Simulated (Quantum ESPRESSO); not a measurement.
```
K2LiTlF6
1.0
    0.00000     4.30741     4.17947
    4.30741     0.00000     4.17947
    4.30741     4.30741     0.00000
K Li Tl F
2 1 1 6
Direct
  0.75000   0.75000   0.75000
  0.25000   0.25000   0.25000
  0.50000   0.50000   0.50000
  0.00000   0.00000   0.00000
  0.74557   0.25443   0.25443
  0.25443   0.74557   0.74557
  0.25443   0.74557   0.25443
  0.74557   0.25443   0.74557
  0.26065   0.26065   0.73935
  0.73935   0.73935   0.26065
```
The cell was made here from a computed Materials Project entry: strained by -2 % along the cube axis and by +1 % across it, atoms relaxed (PBE without dispersion, pw.x of a modified build of Quantum ESPRESSO, symmetry kept). The parent is K2LiTlF6 in Fm-3m; whether this form has been observed was not checked. Stability against distortions was not tested.

A lattice sum over point charges, one formal value an element (K +1, Li +1, Tl +3, F -1), with no Sternheimer factor, costs far less than a self-consistent run. Taken along the main axis of each site's self-consistent tensor, it gives:

```csv
site,"V along that axis, point charges (a.u.)"
Tl (atom 4),-0.002
"F1 (atoms 5, 6, 7, 8)",0.074
"F2 (atoms 9, 10)",0.084
```

Q: How do the values of a PBE PAW density (pw.x of Quantum ESPRESSO, JTH datasets) with the all-electron reconstruction of Petrilli and co-workers compare?

A: 
| site | Vzz, PAW (a.u.) | PAW over point charges |
|---|---|---|
| Tl | -0.140 | – |
| F1 | 1.072 | 14 |
| F2 | 1.096 | 13 |
  Cores are frozen. Against all-electron runs on small test molecules, this scheme's |Vzz| missed by −6 to +4 % (−29 % in KF) on F. Tl had no test against all-electron runs. Spin–orbit coupling is left out, a limit on Tl.
